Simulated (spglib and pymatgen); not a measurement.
Input:

```yaml
crystal:
  lattice:
    - [9.11567, -2.52615, 0.00000]
    - [9.11567, 2.52615, 0.00000]
    - [-3.30178, 0.00000, 7.03946]
  atoms:
    - { symbol: Ti, position: [0.35730, 0.35730, 0.96790] }
    - { symbol: Ti, position: [0.64270, 0.64270, 0.03210] }
    - { symbol: Ti, position: [0.14300, 0.14300, 0.25180] }
    - { symbol: Ti, position: [0.85700, 0.85700, 0.74820] }
    - { symbol: Ti, position: [0.06520, 0.06520, 0.80730] }
    - { symbol: Ti, position: [0.93480, 0.93480, 0.19270] }
    - { symbol: V, position: [0.43970, 0.94210, 0.69140] }
    - { symbol: V, position: [0.56030, 0.05790, 0.30860] }
    - { symbol: V, position: [0.05790, 0.56030, 0.30860] }
    - { symbol: V, position: [0.94210, 0.43970, 0.69140] }
    - { symbol: V, position: [0.43530, 0.43530, 0.67880] }
    - { symbol: V, position: [0.56470, 0.56470, 0.32120] }
    - { symbol: Ge, position: [0.43330, 0.43330, 0.34240] }
    - { symbol: Ge, position: [0.56670, 0.56670, 0.65760] }
    - { symbol: Ge, position: [0.06860, 0.06860, 0.47140] }
    - { symbol: Ge, position: [0.93140, 0.93140, 0.52860] }
    - { symbol: Ge, position: [0.74640, 0.25360, 0.00000] }
    - { symbol: Ge, position: [0.25360, 0.74640, 0.00000] }
    - { symbol: Ge, position: [0.21460, 0.21460, 0.01210] }
    - { symbol: Ge, position: [0.78540, 0.78540, 0.98790] }
    - { symbol: Ge, position: [0.28750, 0.28750, 0.58470] }
    - { symbol: Ge, position: [0.71250, 0.71250, 0.41530] }
```

Q: What is the symmetry of this crystal? Give space group, standard cell and sites.

A: Monoclinic, point group 2/m, Pearson symbol mS44; the primitive cell holds 22 atoms. Sites, in one of the equivalent choices of origin:

Space group C2/m (No. 12); a = 18.2313 Å, b = 5.0523 Å, c = 7.7753 Å, α = γ = 90.00°, β = 115.13°

| atom | site | symmetry | x | y | z |
|---|---|---|---|---|---|
| Ti | 4i | m | 0.1427 | 0.5000 | 0.0321 |
| Ti | 4i | m | 0.1430 | 0.0000 | 0.2518 |
| Ti | 4i | m | 0.0652 | 0.0000 | 0.8073 |
| V | 8j | 1 | 0.3091 | 0.2512 | 0.3086 |
| V | 4i | m | 0.0647 | 0.5000 | 0.3212 |
| Ge | 4i | m | 0.4333 | 0.0000 | 0.3424 |
| Ge | 4i | m | 0.0686 | 0.0000 | 0.4714 |
| Ge | 4g | 2 | 0.0000 | 0.2536 | 0.0000 |
| Ge | 4i | m | 0.2146 | 0.0000 | 0.0121 |
| Ge | 4i | m | 0.2875 | 0.0000 | 0.5847 |

Structure: Materials Project mp-1217226, relaxed with DFT. By spglib and pymatgen, symprec 0.01 Å.
